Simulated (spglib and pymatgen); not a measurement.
## CsCNO in Ima2

Space group Ima2 (No. 46); a = 8.092 Å, b = 6.667 Å, c = 6.685 Å, α = β = γ = 90.00°

```tsv
atom	site	symmetry	x	y	z
Cs	4a	..2	0.0000	0.0000	0.2492
C	4b	m..	0.2500	0.5017	0.2510
N	4b	m..	0.2500	0.6278	0.3788
O	4b	m..	0.2500	0.3705	0.1209
```

All C atoms are moved by 0.15 Å along [001], the rest is kept.

Problem. Which space group has the crystal after this change?

Solution. Orthorhombic, point group mm2 (order 4, from 4), Pearson symbol oI16. (No energy is implied.) Sites in one of the equivalent settings:

Space group Ima2 (No. 46); a = 8.0917 Å, b = 6.6672 Å, c = 6.6852 Å, α = 90.00°, β = 90.00°, γ = 90.00°

```csv
atom,site,symmetry,x,y,z
Cs,4a,..2,0.0000,0.0000,0.2492
C,4b,m..,0.2500,0.5017,0.2735
N,4b,m..,0.2500,0.6278,0.3788
O,4b,m..,0.2500,0.3705,0.1209
```

Structure: Materials Project mp-1225916, relaxed with DFT. Analysis: spglib and pymatgen, 0.01 Å.
